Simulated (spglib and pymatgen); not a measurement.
**RbPH2O2: a form to analyse**

```cif
data_H8O8P4Rb4
_chemical_formula_sum 'Rb4 H8 P4 O8'
_space_group_name_H-M_alt 'Pnma'
_space_group_IT_number 62
_space_group_name_Hall '-P 2ac 2n'
_cell_length_a 8.27422
_cell_length_b 6.45225
_cell_length_c 7.72029
_cell_angle_alpha 90.000
_cell_angle_beta 90.000
_cell_angle_gamma 90.000
loop_
_atom_site_label
_atom_site_type_symbol
_atom_site_symmetry_multiplicity
_atom_site_Wyckoff_symbol
_atom_site_fract_x
_atom_site_fract_y
_atom_site_fract_z
_atom_site_occupancy
Rb1 Rb 4 c 0.13148 0.25000 0.36113 1
H1 H 4 c 0.24304 0.75000 0.44091 1
H2 H 4 c 0.01030 0.75000 0.05441 1
P1 P 4 c 0.12145 0.25000 0.82551 1
O1 O 8 d 0.12077 0.04701 0.72576 1
```

**Question.** Which lines does a powder of this crystal give with neutron radiation (λ = 1.5401 Å)?

**Answer.** Simulated powder pattern, neutron, λ = 1.5401 Å (kinematic, ideal powder, no thermal factors, coherent scattering alone; the 30 strongest lines at most, above 1 %, up to 2θ = 90°):

```
2θ (°)  d (Å)  I/Imax (%)    hkl
------  -----  ----------  -----
15.68   5.645          35  (101)
20.89   4.248          31  (111)
23.01   3.860         100  (002)
24.38   3.647          48  (201)
25.55   3.483         100  (210)
34.65   2.586          20  (212)
37.17   2.416          38  (221)
37.59   2.390          35  (013)
37.89   2.372          21  (122)
41.27   2.185          30  (203)
42.61   2.120          30  (312)
43.64   2.072          21  (031)
43.71   2.069          66  (400)
49.42   1.842          36  (322)
55.41   1.656          28  (024)
56.61   1.624          28  (124)
58.04   1.587          19  (422)
59.46   1.553          27  (332)
62.31   1.488          15  (042)
65.92   1.415          22  (134)
68.07   1.376          19  (522)
69.15   1.357          32  (234)
73.11   1.293          28  (424)
74.51   1.272          34  (440)
77.38   1.232          35  (250)
78.62   1.216          16  (603)
78.64   1.215          18  (415)
80.23   1.195          19  (026)
82.01   1.174          23  (252)
83.76   1.154          24  (053)
```

The structure is the DFT-relaxed one (GGA, GGA+U or r2SCAN) of Materials Project entry mp-24212. By spglib and pymatgen, symprec 0.01 Å.
